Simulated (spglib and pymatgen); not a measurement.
Space group Cmcm (No. 63); a = 4.4467 Å, b = 16.1870 Å, c = 11.5632 Å, α = 90.00°, β = 90.00°, γ = 90.00°

| atom | site | symmetry | x | y | z |
|---|---|---|---|---|---|
| Cs | 4c | m2m | 0.0000 | 0.7424 | 0.2500 |
| Ce | 4a | 2/m.. | 0.0000 | 0.0000 | 0.0000 |
| Cd | 4c | m2m | 0.0000 | 0.4607 | 0.2500 |
| Se | 4c | m2m | 0.0000 | 0.0597 | 0.2500 |
| Se | 8f | m.. | 0.0000 | 0.3796 | 0.0526 |

List all atoms of the conventional cell.

24 atoms, in fractional coordinates:

```tsv
atom	x	y	z
Cs	0.0000	0.2576	0.7500
Cs	0.0000	0.7424	0.2500
Cs	0.5000	0.2424	0.2500
Cs	0.5000	0.7576	0.7500
Ce	0.0000	0.0000	0.0000
Ce	0.0000	0.0000	0.5000
Ce	0.5000	0.5000	0.0000
Ce	0.5000	0.5000	0.5000
Cd	0.0000	0.4607	0.2500
Cd	0.0000	0.5393	0.7500
Cd	0.5000	0.0393	0.7500
Cd	0.5000	0.9607	0.2500
Se	0.0000	0.0597	0.2500
Se	0.0000	0.9403	0.7500
Se	0.5000	0.4403	0.7500
Se	0.5000	0.5597	0.2500
Se	0.0000	0.3796	0.0526
Se	0.0000	0.3796	0.4474
Se	0.0000	0.6204	0.5526
Se	0.0000	0.6204	0.9474
Se	0.5000	0.1204	0.5526
Se	0.5000	0.1204	0.9474
Se	0.5000	0.8796	0.0526
Se	0.5000	0.8796	0.4474
```

Coordinates from mp-574426 of the Materials Project (computed, not measured). By spglib and pymatgen, symprec 0.01 Å.
